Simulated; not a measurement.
C2H2 (SMILES [C]=C), singlet, geometry from GFN2-xTB, atoms displaced at random by about 0.05 Å a coordinate; PBE/6-31G** run with an electronic-structure code.

The input:
Input for the program:
```yaml
crystal:
  periodic: [false, false, false]
  atoms:
    - {symbol: C, position_ang: [-0.50850117, 0.00218302, 0.21935466]}
    - {symbol: C, position_ang: [0.75941193, -0.02694799, -0.25510202]}
    - {symbol: H, position_ang: [-0.65842674, 0.77691994, 0.89367852]}
    - {symbol: H, position_ang: [-1.21772624, -0.59659384, -0.09443165]}
basis:
  gaussian:
    orbitals: 6-31G__.json
hamiltonian:
  xc: pbe
relax: {f_tol: 0.05}
```
The basis file holds 6-31G** in the JSON format of the Basis Set Exchange.

Task: What does the program print? Leave out banner, timings and long lists.

Result: 
```
Functional definition: PBE
434 factors; their error is unknown
mean field evaluation 1: about -2094.7541 eV, gradient 4.2e1 eV
mean field evaluation 2: about -2085.0660 eV, gradient 7.0e1 eV
mean field evaluation 4: about -2098.9153 eV, gradient 2.3e0 eV
mean field evaluation 8: about -2098.9291 eV, gradient 5.2e-2 eV
mean field evaluation 16: about -2098.8959 eV, gradient 1.2e-5 eV
mean field -2098.89585099 eV, -77.1329998413 hartree, gradient 1.2e-5 eV, S^2 0.000000; 0 other end points of the search recorded, 0 dependent functions left out
the calculation of the forces begins
reference -2098.89586612 eV, -77.1330003970 hartree; 7, 7 occupied and 33, 33 virtual orbitals, 434 factors
relax step   1: F+E_penalty+E_count = -2098.89585099 eV  Δ(F+E_penalty+E_count) = +0.000e0 eV  max|allowed force component| = 6.829e0 eV/Å  Δτ_max = 0.0000 Å  (24 SCF iters, accepted)
these checks for a lower state are left out or cut short: starts, cluster_reference, orbital_swaps, neighbouring_geometries, increment
434 factors; their error is unknown
mean field -2099.14799306 eV, -77.1422658914 hartree, gradient 5.4e-6 eV, S^2 0.000000; 0 other end points of the search recorded, 0 dependent functions left out
the calculation of the forces begins
reference -2099.14800834 eV, -77.1422664529 hartree; 7, 7 occupied and 33, 33 virtual orbitals, 434 factors
relax step   2: F+E_penalty+E_count = -2099.14799306 eV  Δ(F+E_penalty+E_count) = -2.521e-1 eV  max|allowed force component| = 2.139e0 eV/Å  Δτ_max = 0.1946 Å  (33 SCF iters, accepted)
these checks for a lower state are left out or cut short: starts, cluster_reference, orbital_swaps, neighbouring_geometries, increment
434 factors; their error is unknown
mean field evaluation 32: about -2099.1061 eV, gradient 9.7e-6 eV
mean field -2099.10612616 eV, -77.1407273113 hartree, gradient 9.7e-6 eV, S^2 0.000000; 0 other end points of the search recorded, 0 dependent functions left out
the calculation of the forces begins
reference -2099.10614128 eV, -77.1407278667 hartree; 7, 7 occupied and 33, 33 virtual orbitals, 434 factors
relax step   3: F+E_penalty+E_count = -2099.10612616 eV  Δ(F+E_penalty+E_count) = +4.187e-2 eV  max|allowed force component| = 4.914e0 eV/Å  Δτ_max = 0.0881 Å  (28 SCF iters, rejected (line search))
these checks for a lower state are left out or cut short: starts, cluster_reference, orbital_swaps, neighbouring_geometries, increment
434 factors; their error is unknown
mean field -2099.23377979 eV, -77.1454184956 hartree, gradient 4.9e-6 eV, S^2 0.000000; 0 other end points of the search recorded, 0 dependent functions left out
the calculation of the forces begins
reference -2099.23379503 eV, -77.1454190555 hartree; 7, 7 occupied and 33, 33 virtual orbitals, 434 factors
relax step   4: F+E_penalty+E_count = -2099.23377979 eV  Δ(F+E_penalty+E_count) = -8.579e-2 eV  max|allowed force component| = 7.041e-1 eV/Å  Δτ_max = 0.0429 Å  (28 SCF iters, accepted)
these checks for a lower state are left out or cut short: starts, cluster_reference, orbital_swaps, neighbouring_geometries, increment
434 factors; their error is unknown
mean field -2099.31488165 eV, -77.1483989340 hartree, gradient 9.0e-6 eV, S^2 0.000000; 0 other end points of the search recorded, 0 dependent functions left out
the calculation of the forces begins
reference -2099.31489670 eV, -77.1483994869 hartree; 7, 7 occupied and 33, 33 virtual orbitals, 434 factors
relax step   5: F+E_penalty+E_count = -2099.31488165 eV  Δ(F+E_penalty+E_count) = -8.110e-2 eV  max|allowed force component| = 2.025e-1 eV/Å  Δτ_max = 0.0999 Å  (27 SCF iters, accepted)
these checks for a lower state are left out or cut short: starts, cluster_reference, orbital_swaps, neighbouring_geometries, increment
434 factors; their error is unknown
mean field -2099.32081346 eV, -77.1486169240 hartree, gradient 5.1e-6 eV, S^2 0.000000; 0 other end points of the search recorded, 0 dependent functions left out
the calculation of the forces begins
reference -2099.32082849 eV, -77.1486174762 hartree; 7, 7 occupied and 33, 33 virtual orbitals, 434 factors
relax step   6: F+E_penalty+E_count = -2099.32081346 eV  Δ(F+E_penalty+E_count) = -5.932e-3 eV  max|allowed force component| = 9.426e-2 eV/Å  Δτ_max = 0.0385 Å  (29 SCF iters, accepted)
these checks for a lower state are left out or cut short: starts, cluster_reference, orbital_swaps, neighbouring_geometries, increment
434 factors; their error is unknown
mean field -2099.32129325 eV, -77.1486345559 hartree, gradient 3.7e-6 eV, S^2 0.000000; 0 other end points of the search recorded, 0 dependent functions left out
the calculation of the forces begins
reference -2099.32130825 eV, -77.1486351072 hartree; 7, 7 occupied and 33, 33 virtual orbitals, 434 factors
relax step   7: F+E_penalty+E_count = -2099.32129325 eV  Δ(F+E_penalty+E_count) = -4.798e-4 eV  max|allowed force component| = 5.581e-3 eV/Å  Δτ_max = 0.0126 Å  (29 SCF iters, accepted)
434 factors; their error is unknown
mean field evaluation 64: about -2099.3213 eV, gradient 1.2e-4 eV
mean field -2099.32129325 eV, -77.1486345559 hartree, gradient 3.5e-6 eV, S^2 0.000000; 1 other end points of the search recorded, 0 dependent functions left out
the calculation of the forces begins
reference -2099.32130825 eV, -77.1486351072 hartree; 7, 7 occupied and 33, 33 virtual orbitals, 434 factors
Total energy: -2099.32130825 eV, -77.1486351072 hartree
Atom 0 at    -0.447766     0.040925     0.206481 Å, force    -0.002559     0.002182     0.002801 eV/Å
Atom 1 at     0.765668    -0.054593    -0.281263 Å, force     0.005581    -0.001494    -0.003167 eV/Å
Atom 2 at    -0.696897     0.812759     0.947064 Å, force    -0.001468     0.001203     0.001486 eV/Å
Atom 3 at    -1.246247    -0.643530    -0.108782 Å, force    -0.001554    -0.001891    -0.001120 eV/Å
Dipole moment:    -0.449241     0.035592     0.180779 e Å
```
